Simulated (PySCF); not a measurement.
Gas-phase reaction: Sn(OH)₂ + 2 HO₂ = SnO₂ + 2 H₂O₂

Computed with PySCF (xtb for GFN2) and rigid-rotor harmonic-oscillator thermochemistry at 1 bar. † marks an energy on the PBE0/def2-TZVP geometry and frequencies; other levels use their own. MP2 and CCSD(T) freeze the core. Open shells (unrestricted): HO₂ (multiplicity 2); the rest are closed-shell singlets. GFN2 has no spin-polarisation term. Sn: scalar-relativistic def2 core potential, no spin-orbit coupling. Sn(OH)₂, SnO₂: computed as isolated molecules; such fragments, hydroxides, amides, oligomers or adducts are transient or little studied in the gas. MP2 isn't extrapolated to the basis-set limit. CCSD(T) isn't extrapolated to the basis-set limit. Warning, large T1 diagnostic: SnO₂ (CCSD(T)/def2-TZVPP†). Warning, point group unlike the PBE0 one: H₂O₂ (GFN2-xTB).

```tsv
level	ΔH°(298 K), kJ
CCSD(T)/def2-TZVPP†	___
GFN2-xTB	-70
HF/def2-TZVP†	380
M06-2X/def2-TZVP†	174
MP2/def2-SVP†	___
MP2/def2-TZVPP†	49
PBE0/def2-QZVP†	178
PBE0/def2-SVP†	___
ωB97M-V/def2-TZVP†	___
ωB97X-V/def2-TZVP†	186
```

**Question.** Complete the blanks.

**Answer.** 
- CCSD(T)/def2-TZVPP†, ΔH°(298 K), kJ: 125
- MP2/def2-SVP†, ΔH°(298 K), kJ: 99
- PBE0/def2-SVP†, ΔH°(298 K), kJ: 226
- ωB97M-V/def2-TZVP†, ΔH°(298 K), kJ: 179
